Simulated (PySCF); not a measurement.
Gas-phase reaction: SiF4 + SiO2 + 2 H2 → 2 H2SiO + 2 F2

Method: PySCF energies plus ideal-gas RRHO corrections (1 bar). † marks an energy on the PBE0/def2-TZVP geometry and frequencies; other levels use their own. MP2 freezes the core. All species are closed-shell singlets. H2SiO: computed as isolated molecules; such fragments, hydroxides, amides, oligomers or adducts are transient or little studied in the gas. MP2 isn't extrapolated to the basis-set limit.

LDA/def2-TZVP† gives ΔH°(298 K) = 1633 kJ.

What do MP2/def2-SVP†, ωB97X-V/def2-TZVP†, PBE/def2-SVP give?

MP2/def2-SVP†: 1644 kJ; ωB97X-V/def2-TZVP†: 1636 kJ; PBE/def2-SVP: 1489 kJ. For scale, ΔH°(298 K) is 1633 kJ at this level, 1657 kJ at ωB97M-V/def2-TZVP†, and runs from 1193 to 1751 kJ over the 20 levels computed.
